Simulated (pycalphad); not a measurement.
CALPHAD calculation (pycalphad, COST 507 light-alloy database (1999)), 1 atm. The database dates from 1999; later assessments differ in places, in temperatures and in the compounds included. Amounts are mole fractions of atoms.

**Question.** Give the equilibrium state of Al-1.34Zr (at.%) at 417 °C.

**Answer.** 
```
T = 690.00 K, P = 101325 Pa, N = 1 mol of atoms
G = -26379 J/mol, H = 8359 J/mol, S = 50.34 J/(mol K)  (SER reference)
chemical potentials (J/mol): Al -24364, Zr -174685
phase             fraction      x(Al)      x(Zr)
FCC_A1              0.9466     0.9999   6.59e-05
AL3ZR               0.0534     0.7500     0.2500
```

**Question.** Give the equilibrium state of Al-1.34Zr (at.%) at 857 °C.

**Answer.** 
```
T = 1130.00 K, P = 101325 Pa, N = 1 mol of atoms
G = -54318 J/mol, H = 32538 J/mol, S = 76.86 J/(mol K)  (SER reference)
chemical potentials (J/mol): Al -52524, Zr -186409
phase             fraction      x(Al)      x(Zr)
LIQUID              0.9547     0.9978     0.0022
AL3ZR               0.0453     0.7500     0.2500
```

Database names, with the compositions (at.%) that they take in these runs: AL3ZR: Al 75 Zr 25. FCC_A1 is fcc.
